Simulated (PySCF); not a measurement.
CH3BrCl2Si, SMILES C[Si](Cl)(Cl)Br. Atoms are numbered in the order given.

```xyz
8

C     -0.7929    -2.1227     0.0000
Si    -0.4854    -0.2917     0.0000
Cl    -1.3271     0.5780    -1.6701
Cl    -1.3271     0.5780     1.6701
Br     1.6926     0.1327     0.0000
H     -0.3457    -2.5798    -0.8960
H     -0.3457    -2.5798     0.8960
H     -1.8764    -2.3194     0.0000
```
Charge 0, spin multiplicity 1.

The structure is a stationary point at TPSSh-D3(BJ)/def2-SVP.

All values below come from ωB97X/def2-TZVP (PySCF).

ESP charges are fitted to the potential on shells at 1.4 to 2.0 van der Waals radii. Atomic charges (e):

```tsv
atom	ESP fit	IAO	Mulliken	Löwdin	meta-Löwdin
C1	-0.58	-0.74	-0.47	-0.45	-0.60
Si2	0.21	1.08	0.56	-0.69	0.98
Cl3	-0.08	-0.31	-0.19	0.25	-0.28
Cl4	-0.08	-0.31	-0.19	0.25	-0.28
Br5	-0.07	-0.24	-0.16	0.22	-0.25
H6	0.20	0.17	0.15	0.14	0.14
H7	0.20	0.17	0.15	0.14	0.14
H8	0.21	0.17	0.15	0.14	0.14
```

Computed Mayer and Wiberg (Löwdin basis) orders of the bonds:
```
bond     Mayer  Wiberg
-------  -----  ------
C1–Si2    1.04    1.25
Si2–Cl3   1.21    1.81
Si2–Cl4   1.21    1.81
Si2–Br5   1.20    1.76
C1–H6     0.94    0.89
C1–H7     0.94    0.89
C1–H8     0.94    0.89
```
